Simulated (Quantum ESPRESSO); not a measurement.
Field gradients of Cs$_{2}$LiGaF$_{6}$ from PBE PAW (JTH datasets; density from pw.x of a modified build of Quantum ESPRESSO, gradients reconstructed from it by a script). The input of pw.x:

```
&CONTROL
  calculation = 'scf'
  prefix = 'x'
  pseudo_dir = './pseudo'
  outdir = './out'
  tprnfor = .true.
/
&SYSTEM
  ibrav = 0
  nat = 10
  ntyp = 4
  ecutwfc = 45
  ecutrho = 180
  occupations = 'fixed'
  nbnd = 42
/
&ELECTRONS
  conv_thr = 1e-11
/
ATOMIC_SPECIES
Cs 132.905 Cs.GGA_PBE-JTH.UPF
Li 6.940 Li.GGA_PBE-JTH.UPF
Ga 69.723 Ga.GGA_PBE-JTH.UPF
F 18.998 F.GGA_PBE-JTH.UPF
CELL_PARAMETERS angstrom
    6.360880142710     0.000000000000     0.000000000000
   -3.180440071355     5.508683794015     0.000000000000
    0.000000000000     0.000000000000     5.179600000000
ATOMIC_POSITIONS crystal
Cs     0.666667000000     0.333333000000     0.739492604062
Cs     0.333333666667     0.666666333333     0.260507395938
Li     0.000000333333    -0.000000333333     0.500000000000
Ga     0.000000333333    -0.000000333333    -0.000000000000
F      0.276700333333     0.138349666667     0.229290000000
F      0.723300333333     0.861649666667     0.770710000000
F      0.861650333333     0.138349666667     0.229290000000
F      0.138350333333     0.861649666667     0.770710000000
F      0.861650333333     0.723299666667     0.229290000000
F      0.138350333333     0.276699666667     0.770710000000
K_POINTS automatic
4 4 5 0 0 0
```
The cell was made here from a computed Materials Project entry: Cs1 and its equivalents moved by 0.04 Å along (0.00, 0.00, 1.00), space group kept. The parent is Cs2LiGaF6 in P-3m1; whether this form has been observed was not checked. Stability against distortions was not tested.

Vzz is the sum of three terms, each taken along its main axis: the smooth valence density, the ions (nucleus and frozen core) with the augmentation charges of all other spheres, and the all-electron minus smooth density in the atom's own sphere. The split hangs on the datasets.  Cores are frozen. Against all-electron runs on small test molecules, this scheme's |Vzz| missed by −8 % on Ga, −6 to +4 % (−29 % in KF) on F. Cs had no test against all-electron runs. Spin–orbit coupling is left out, a limit on Cs.

| site | smooth valence density | ions and other spheres | own sphere | Vzz (a.u.) |
|---|---|---|---|---|
| Cs (atoms 1, 2) | 0.067 | -0.066 | ___ | ___ |
| Ga (atom 4) | -0.158 | 0.158 | ___ | ___ |
| F (atoms 5, 6, 7, 8, 9, 10) | -0.025 | 0.181 | ___ | ___ |

### Question
Fill in the missing entries.

### Answer

- Cs (atoms 1, 2), own sphere: 0.393
- Cs (atoms 1, 2), Vzz (a.u.): 0.394
- Ga (atom 4), own sphere: -0.220
- Ga (atom 4), Vzz (a.u.): -0.220
- F (atoms 5, 6, 7, 8, 9, 10), own sphere: 0.736
- F (atoms 5, 6, 7, 8, 9, 10), Vzz (a.u.): 0.891
